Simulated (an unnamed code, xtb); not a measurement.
Species: sum formula BNH, net charge 1, singlet state. 
Geometry from a B3LYP-D3(BJ)/def2-TZVP (unnamed code) optimisation:
```xyz
3

B      0.0000     0.0000    -0.8158
N      0.0000     0.0000     0.3836
H      0.0000     0.0000     1.3940
```
Charge +1, spin multiplicity 1.

Harmonic wavenumbers from GFN2-xTB (xtb, at its own minimum), cm⁻¹: 492, 492, 2154, 3236.

Question: Give the harmonic wavenumbers at B3LYP-D3(BJ)/def2-TZVP (unnamed code, finite differences of forces, unscaled).

Answer: 533, 533, 2084, 3650 cm⁻¹. Zero-point energy 9.7 kcal/mol.

Question: From these and the geometry, give the ideal-gas thermochemistry at 298.15 K and 1 atm (rigid rotor, harmonic oscillator).

Answer: Point group C∞v, rotational symmetry number 1. Rotational constants 45.72, 45.72 GHz. S(trans) 35.68, S(rot) 11.75, S(vib) 1.16, S(elec, spin only) 0.00, S 48.6 cal/(mol K). H(298) - H(0) 2.33 kcal/mol; G - E(el) -2.4 kcal/mol.
